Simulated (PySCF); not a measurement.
B(All)(Cl)(H) (C3H6BCl), SMILES ClBCC=C.

Coordinates come from a ωB97X-D3(BJ)/def2-SVP optimisation. Other conformers were not sampled.

These are B3LYP/def2-TZVP in PySCF values and carry that method's errors.

The molecule is in vacuum.

```json
{
 "total_energy": "-603.08007 hartree",
 "highest_occupied_level": "-7.17 eV",
 "lowest_empty_level": "-1.54 eV",
 "orbital_gap": "5.63 eV",
 "dipole_moment": "0.96 D",
 "quadrupole, principal values (traceless, Buckingham form, about the centre of nuclear charge)": "-3.92, 0.65, 3.27 D·Å",
 "mean_static_polarisability": "63.3 bohr³ (9.38 Å³)",
 "polarisability_principal_values": "48.0, 58.2, 83.8 bohr³"
}
```
